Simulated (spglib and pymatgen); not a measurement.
Space group Pbam (No. 55); a = 5.247 Å, b = 9.782 Å, c = 4.023 Å, α = 90.00°, β = 90.00°, γ = 90.00°

```json
[
 {"atom": "Si", "site": "2a", "symmetry": "..2/m", "x": "0.0000", "y": "0.0000", "z": "0.0000"},
 {"atom": "Si", "site": "4h", "symmetry": "..m", "x": "0.1298", "y": "0.3636", "z": "0.5000"},
 {"atom": "Ru", "site": "2c", "symmetry": "..2/m", "x": "0.0000", "y": "0.5000", "z": "0.0000"},
 {"atom": "Ru", "site": "4g", "symmetry": "..m", "x": "0.3425", "y": "0.2731", "z": "0.0000"},
 {"atom": "Ru", "site": "4h", "symmetry": "..m", "x": "0.1659", "y": "0.1094", "z": "0.5000"}
]
```

**Question.** Which reflections appear in the electron diffraction pattern down [100]?

**Answer.** one of each Friedel pair, out to 0.85 1/Å (kinematic intensities, thin crystal, no double diffraction; above 0.5 % of the strongest):

```json
[
 {"hkl": "001", "g (1/Å)": "0.249", "d (Å)": "4.023", "I (%)": "1.2"},
 {"hkl": "021", "g (1/Å)": "0.322", "d (Å)": "3.107", "I (%)": "1.9"},
 {"hkl": "0 2 -1", "g (1/Å)": "0.322", "d (Å)": "3.107", "I (%)": "1.9"},
 {"hkl": "040", "g (1/Å)": "0.409", "d (Å)": "2.446", "I (%)": "0.5"},
 {"hkl": "041", "g (1/Å)": "0.479", "d (Å)": "2.090", "I (%)": "91"},
 {"hkl": "0 4 -1", "g (1/Å)": "0.479", "d (Å)": "2.090", "I (%)": "91"},
 {"hkl": "002", "g (1/Å)": "0.497", "d (Å)": "2.011", "I (%)": "100"},
 {"hkl": "060", "g (1/Å)": "0.613", "d (Å)": "1.630", "I (%)": "0.7"},
 {"hkl": "061", "g (1/Å)": "0.662", "d (Å)": "1.511", "I (%)": "1.1"},
 {"hkl": "0 6 -1", "g (1/Å)": "0.662", "d (Å)": "1.511", "I (%)": "1.1"},
 {"hkl": "023", "g (1/Å)": "0.773", "d (Å)": "1.293", "I (%)": "0.7"},
 {"hkl": "0 2 -3", "g (1/Å)": "0.773", "d (Å)": "1.293", "I (%)": "0.7"},
 {"hkl": "080", "g (1/Å)": "0.818", "d (Å)": "1.223", "I (%)": "16"},
 {"hkl": "043", "g (1/Å)": "0.851", "d (Å)": "1.176", "I (%)": "25"},
 {"hkl": "0 4 -3", "g (1/Å)": "0.851", "d (Å)": "1.176", "I (%)": "25"}
]
```

Structure: Materials Project mp-1105935, relaxed with DFT. (spglib and pymatgen; tolerance 0.01 Å.)
